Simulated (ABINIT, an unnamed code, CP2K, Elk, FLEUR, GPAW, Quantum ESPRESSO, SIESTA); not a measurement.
# BaTe (Fm-3m, 2 atoms in the cell) computed with different codes at matched settings

Self-consistent single point, at a second geometry (lattice scaled by 0.98). First geometry:

```yaml
crystal:
  lattice:
    - [0.00000, 3.46658, 3.46658]
    - [3.46658, 0.00000, 3.46658]
    - [3.46658, 3.46658, 0.00000]
  atoms:
    - { symbol: Ba, position: [0.00000, 0.00000, 0.00000] }
    - { symbol: Te, position: [0.50000, 0.50000, 0.50000] }
```

Shared settings, as the unnamed code writes them: kpoints.mp_grid.grid = 6 6 6; scf.occupations.method = fermi_dirac; scf.occupations.width = 0.05 eV. Potentials and cutoffs stand in the table.

```
code                                                                                                                                model  ΔF from the first geometry (meV/atom)  pressure (GPa)  gap on the mesh (eV)           cutoff
----------------  -----------------------------------------------------------------------------------------------------------------------  -------------------------------------  --------------  --------------------  ---------------
Elk                                                          PBE, all-electron FP-LAPW, Elk's shipped species files, default APW+lo basis                                   48.9               –                 1.403         rgkmax 7
Quantum ESPRESSO                                                                          PBE, PSlibrary ultrasoft (PBE) pseudopotentials                                   49.6            4.57                 1.317            45 Ry
SIESTA            GGA PBE, numerical atomic orbitals TZP, PseudoDojo PBE standard norm-conserving potentials (rewritten from UPF to PSML)                                   63.3            5.86                 3.063      grid 350 Ry
FLEUR                                                                        PBE, all-electron FLAPW (FLEUR), scalar-relativistic valence                                   47.0               –                 1.398  Kmax 3.8 1/bohr
ABINIT                                                           PBE, norm-conserving pseudopotentials (PseudoDojo nc-sr-05 PBE standard)                                   45.4            4.26                 1.402            82 Ry
unnamed                                                                                                            PBE, default PAW files                                   46.1            4.31                 1.400           420 eV
GPAW                                                                                         PBE, GPAW PAW datasets PBE (gpaw-data 1.0.1)                                   49.6            4.58                 1.325           600 eV
CP2K                                                              PBE, GPW, DZVP-MOLOPT-SR-GTH basis, GTH-PBE potentials (GTH_POTENTIALS)                                   63.9            5.67                 1.838      grid 500 Ry
```

A dash marks a value that a program does not give, or that is left out as unsure.

Gaps are read on the mesh.

On the unnamed code's run: spin-orbit coupling is off.

The spread over the programs that give each value: ΔF from the first geometry within 18.5 meV/atom; pressure within 1.60 GPa; gap on the mesh within 1.746 eV.

SIESTA and CP2K use small atom-centred bases, whose incompleteness enters pressures, forces and empty levels differently from a plane-wave cutoff. Elk and FLEUR treat all electrons, but the usual bases taken here (sphere radii, linearisation, local orbitals, empty states) were not tested for convergence, so the values are no reference for the others. The unnamed code's pressure is given at a fixed set of plane waves, as the other plane-wave codes print theirs. In the pressure, SIESTA (by 1.41) and CP2K (by 1.22) lie more than 1 GPa from the median of the plane-wave programs. In the gap, SIESTA (by 1.701) and CP2K (by 0.475) lie more than 0.12 eV from the median of the plane-wave programs.

The starting cell comes from a database of computed structures (which also holds hypothetical and non-ambient phases and stackings), without a prior relaxation at this level. Its lattice was rescaled by a random factor within 2.5 % of one. For this run, on top of that: lattice scaled by 0.98.

Keys are those of the unnamed code.
